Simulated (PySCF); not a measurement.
Gas-phase reaction: SnF3 + H ⇌ SnF2 + HF

Method: PySCF energies plus ideal-gas RRHO corrections (1 bar). † marks an energy on the PBE0/def2-TZVP geometry and frequencies; other levels use their own. MP2 and CCSD(T) freeze the core. Open shells (unrestricted): SnF3 (multiplicity 2), H (multiplicity 2); the rest are closed-shell singlets. B3LYP is the form with VWN-RPA correlation. Sn: scalar-relativistic def2 core potential, no spin-orbit coupling. SnF3: computed as isolated molecules; such fragments, hydroxides, amides, oligomers or adducts are transient or little studied in the gas. MP2 isn't extrapolated to the basis-set limit; its ΔH°(298 K) is -267.6 kJ in def2-SVP and -312.5 kJ in def2-TZVPP. CCSD(T) isn't extrapolated to the basis-set limit; its ΔH°(298 K) is -294.0 kJ in def2-SVP and -314.6 kJ in def2-TZVPP. The harmonic model lacks anharmonicity and excited electronic states, which grow with temperature; levels with a mode under 35 cm⁻¹ are left out.

```tsv
level	ΔE electronic, kJ	ΔH°(298 K), kJ	ΔS°(298 K), J/K	ΔG°(800 K), kJ
B3LYP/def2-TZVP†	-331	-313	25	-330
BLYP/def2-TZVP†	-327	-309	25	-325
CCSD(T)/def2-SVP†	-312	-294	25	-310
HF/def2-TZVP†	-244	-226	25	-242
MP2/def2-SVP†	-285	-268	25	-284
MP2/def2-TZVPP†	-330	-312	25	-329
PBE0/def2-QZVP†	-316	-298	25	-314
PBE0/def2-TZVP	-311	-293	25	-309
r2SCAN/def2-TZVP†	-297	-279	25	-295
LDA/def2-TZVP†	-329	-311	25	-327
ωB97X-V/def2-TZVP†	-311	-294	25	-310
```
ΔH° is lowest at B3LYP/def2-TZVP† and highest at HF/def2-TZVP†. No reference value is set beside these.
